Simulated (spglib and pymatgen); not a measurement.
# Mg$_{3}$Pd in P6₃cm

Space group P6₃cm (No. 185); a = 8.0104 Å, b = 8.0104 Å, c = 8.2754 Å, α = 90.00°, β = 90.00°, γ = 120.00°

| atom | site | symmetry | x | y | z |
|---|---|---|---|---|---|
| Mg | 2a | 3.m | 0.0000 | 0.0000 | 0.4973 |
| Mg | 4b | 3.. | 0.3333 | 0.6667 | 0.1151 |
| Mg | 6c | ..m | 0.6228 | 0.6228 | 0.3951 |
| Mg | 6c | ..m | 0.2814 | 0.2814 | 0.2388 |
| Pd | 6c | ..m | 0.3276 | 0.3276 | 0.5676 |

The cell is strained by +2 % along [010]; perpendicular directions and fractional coordinates are kept.

Task: Give the symmetry of the changed crystal and its independent sites.

Result: Orthorhombic, point group mm2 (order 4, from 12), Pearson symbol oS48. Geometry alone; nothing is said of energy. Sites in one of the equivalent settings:

Space group Cmc2₁ (No. 36); a = 13.8744 Å, b = 8.1706 Å, c = 8.2754 Å, α = β = γ = 90.00°

```csv
atom,site,symmetry,x,y,z
Mg,4a,m..,0.0000,0.0000,0.0027
Mg,8b,1,0.3333,0.0000,0.3849
Mg,8b,1,0.3114,0.3114,0.1049
Mg,4a,m..,0.0000,0.3772,0.1049
Mg,8b,1,0.1407,0.1407,0.2612
Mg,4a,m..,0.0000,0.7186,0.2612
Pd,8b,1,0.3362,0.3362,0.4324
Pd,4a,m..,0.0000,0.3276,0.4324
```

Structure: Materials Project mp-18712, relaxed with DFT. (spglib and pymatgen; tolerance 0.01 Å.)
